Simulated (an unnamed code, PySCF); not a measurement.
Dissociation curve of PH, triplet.

- UKS-PBE = unrestricted PBE/cc-pVTZ (PySCF)
- UKS-BHandHLYP = unrestricted BHandHLYP/cc-pVTZ (PySCF 2.14.0)
- MRCISD+Q = FIC MRCISD+Q on CASSCF(6,5)/cc-pVTZ, frozen core run with the unnamed code

Energies relative to the lowest point of each curve near equilibrium, in mEh; the last columns give the difference from MRCISD+Q:

```csv
R / Å,UKS-PBE,UKS-BHandHLYP,MRCISD+Q,UKS-PBE − MRCISD+Q,UKS-BHandHLYP − MRCISD+Q
1.06,100.5,94.3,98.0,2.5,-3.7
1.13,58.5,53.3,56.4,2.1,-3.1
1.22,25.1,21.4,23.7,1.4,-2.3
1.27,13.8,10.9,12.8,1.0,-1.9
1.33,5.3,3.5,4.8,0.5,-1.3
1.39,1.0,0.3,0.8,0.2,-0.6
1.43,0.0,0.0,0.0,0.0,0.0
1.48,0.4,1.3,0.9,-0.5,0.4
1.51,1.3,2.8,2.1,-0.8,0.7
1.54,2.7,4.7,3.8,-1.1,0.9
1.64,9.8,13.6,11.6,-1.8,2.0
1.74,19.3,24.9,21.7,-2.4,3.3
```

UKS-PBE is furthest from MRCISD+Q at 1.06 (2.5 mEh, above); its mean absolute difference over the points is 1.2 mEh.

UKS-BHandHLYP is furthest from MRCISD+Q at 1.06 (-3.7 mEh, below); its mean absolute difference over the points is 1.7 mEh.

The scan ran from 1.06 to 5.61 Å; beyond the distances shown one of the unrestricted levels run for this scan, shown here or not, changes its spin distribution in one step.
